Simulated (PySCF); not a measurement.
Gas-phase reaction: Al + 3 HCl + N = AlCl₃.NH₃

Energies from PySCF (xtb for GFN2), thermal terms from the rigid-rotor harmonic-oscillator model, ideal gas at 1 bar. † marks an energy on the PBE0/def2-TZVP geometry and frequencies; other levels use their own. Open shells (unrestricted): Al (multiplicity 2), N (multiplicity 4); the rest are closed-shell singlets. GFN2 has no spin-polarisation term. Spin-orbit splitting is ignored; it lowers the true energy and changes the entropy of Al. Adducts (AlCl₃.NH₃) have no counterpoise correction, and HF, PBE, BLYP, B3LYP and PBE0 lack dispersion.

M06-2X/def2-TZVP† gives ΔH°(298 K) = -1341 kJ.

### Question
What do PBE/def2-SVP, ωB97X-V/def2-TZVP†, GFN2-xTB give?

### Answer
PBE/def2-SVP: -1356 kJ; ωB97X-V/def2-TZVP†: -1340 kJ; GFN2-xTB: -1850 kJ. For scale, ΔH°(298 K) is -1341 kJ at this level, -1332 kJ at ωB97M-V/def2-TZVP†, and runs from -1850 to -1000 kJ over the 19 levels computed.
